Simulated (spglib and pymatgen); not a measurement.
## Ce3Ga in Pm-3m

Space group Pm-3m (No. 221); a = 4.6955 Å, b = 4.6955 Å, c = 4.6955 Å, α = 90.00°, β = 90.00°, γ = 90.00°

```tsv
atom	site	symmetry	x	y	z
Ce	3c	4/mm.m	0.0000	0.5000	0.5000
Ga	1a	m-3m	0.0000	0.0000	0.0000
```

In a 2×2×2 supercell of the conventional cell, repeated periodically, the Ga atom at (0.0000, 0.0000, 0.0000) of the first cell is replaced by Sc; no atom relaxes.

Q: Which space group has the crystal after this change?

A: Cubic, point group m-3m (order 48, from 48), Pearson symbol cP32. Geometry alone; nothing is said of energy. Sites in one of the equivalent settings:

Space group Pm-3m (No. 221); a = 9.391 Å, b = 9.391 Å, c = 9.391 Å, α = 90.00°, β = 90.00°, γ = 90.00°

| atom | site | symmetry | x | y | z |
|---|---|---|---|---|---|
| Ce | 12i | m.m2 | 0.0000 | 0.2500 | 0.2500 |
| Ce | 12j | m.m2 | 0.2500 | 0.2500 | 0.5000 |
| Sc | 1a | m-3m | 0.0000 | 0.0000 | 0.0000 |
| Ga | 3d | 4/mm.m | 0.0000 | 0.0000 | 0.5000 |
| Ga | 3c | 4/mm.m | 0.0000 | 0.5000 | 0.5000 |
| Ga | 1b | m-3m | 0.5000 | 0.5000 | 0.5000 |

Structure: Materials Project mp-19920, relaxed with DFT. By spglib and pymatgen, symprec 0.01 Å.
